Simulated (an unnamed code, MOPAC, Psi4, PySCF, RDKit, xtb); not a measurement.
Pair of molecules: H2O (SMILES O) (first 3 atoms) with C3H8O (SMILES CC(C)O); geometry from B3LYP-D3(BJ)/def2-TZVP, rigid monomers moved along the line of their centres of mass till H3···O7 is 2.61 Å.
(charge 0, multiplicity 1):
```xyz
15

O     -0.510    -0.250     0.820
H     -0.896     0.489     0.341
H     -0.840    -0.169     1.732
C      1.205    -1.138     4.659
C      0.297     0.034     4.997
C      0.868     1.367     4.553
O     -0.982    -0.103     4.339
H      2.168    -1.035     5.164
H      1.378    -1.185     3.582
H      0.762    -2.084     4.981
H      0.120     0.060     6.079
H      0.176     2.176     4.788
H      1.047     1.360     3.476
H      1.813     1.561     5.061
H     -1.371    -0.947     4.593
```

| level | interaction energy (kcal/mol) | cost |
|---|---|---|
| MMFF94 | -3.30 | - |
| UFF | -0.59 | - |
| GFN-FF | -3.83 | - |
| AM1 | -1.98 | - |
| PM3 | -1.72 | - |
| PM6 | -2.89 | - |
| PM7 | -4.26 | - |
| GFN1-xTB | -3.26 | - |
| GFN2-xTB | -3.63 | - |
| HF/STO-3G (no counterpoise) | -2.00 | - |
| HF/3-21G (no counterpoise) | -5.93 | - |
| HF/6-31G* | -3.34 | - |
| HF/6-31G* (no counterpoise) | -4.45 | - |
| HF/aug-cc-pVDZ | -3.07 | - |
| PBE/def2-TZVPPD | -3.49 | ×1 |
| PBE-D3(BJ)/def2-TZVPPD | -4.14 | ×1 |
| PBE-D4/def2-TZVPPD | -4.05 | ×1 |
| BP86/6-31G* (no counterpoise) | -4.57 | - |
| r2SCAN/def2-TZVPPD | -3.70 | ×2 |
| r2SCAN-D3(BJ)/def2-TZVPPD | -4.03 | ×2 |
| r2SCAN-D4/def2-TZVPPD | -3.98 | ×2 |
| B3LYP/3-21G (no counterpoise) | -6.65 | - |
| B3LYP/6-31G* | -3.33 | - |
| B3LYP/6-31G* (no counterpoise) | -5.09 | - |
| B3LYP/6-311+G** (no counterpoise) | -3.65 | - |
| B3LYP/def2-TZVPPD | -3.03 | ×2 |
| B3LYP-D3(BJ)/def2-TZVPPD | -3.95 | ×2 |
| B3LYP-D4/def2-TZVPPD | -3.79 | ×2 |
| PBE0/def2-TZVPPD | -3.44 | ×2 |
| PBE0-D3(BJ)/def2-TZVPPD | -4.07 | ×2 |
| PBE0-D4/def2-TZVPPD | -3.98 | ×2 |
| wB97X-V/def2-TZVPPD | -4.01 | ×3 |
| wB97M-V/def2-TZVPPD | -3.89 | ×3 |
| MP2/6-31G* | -3.65 | - |
| MP2/6-31G* (no counterpoise) | -5.56 | - |
| MP2/aug-cc-pVDZ | -3.74 | - |
| SCS-MP2/aug-cc-pVDZ | -3.49 | - |
| CCSD/aug-cc-pVDZ | -3.62 | - |
| CCSD(T)/aug-cc-pVDZ | -3.74 | ×50 |
| SAPT0/jun-cc-pV(D+d)Z | -4.01 | - |

The rows run from -6.65 (B3LYP/3-21G (no counterpoise)) to -0.59 kcal/mol (UFF). In aug-cc-pVDZ the value moves HF -3.07, MP2 -3.74, CCSD -3.62, CCSD(T) -3.74, a shift of -0.66 from HF to CCSD(T). The dispersion term adds -0.65 in PBE-D3(BJ), -0.55 in PBE-D4, -0.33 in r2SCAN-D3(BJ). The 6 functionals in def2-TZVPPD without D3 or D4 span 0.98, from wB97X-V to B3LYP.

Monomers are frozen at their geometry in the pair; levels with a basis set take the counterpoise correction. Rows marked so take none. RDKit's UFF carries no charges.

Frozen-core correlation. Rows in 3-21G, 6-311+G**, 6-31G*, STO-3G carry no dispersion term and start afresh at each structure (6-31G* with six Cartesian d functions). MP2/6-31G* freezes PySCF's default core. The state reached by AM1, PM3, PM6, PM7 isn't checked; PM7 holds dispersion and hydrogen-bond terms.

Codes used: unnamed code (Gaussian orbitals); MOPAC for AM1, PM3, PM6, PM7 (differences of heats of formation); Psi4 for SAPT; PySCF for 3-21G rows, 6-311+G** rows, 6-31G* rows, STO-3G rows, the dispersion terms; RDKit for the force fields; xtb for the GFN methods. Each number belongs to the level named beside it.

Costs are rough ratios of core time to PBE/def2-TZVPPD (about 21 s over the structures, on one shared machine); a dash marks a level with no comparable run of its own.

The unnamed code is a first-principles code.
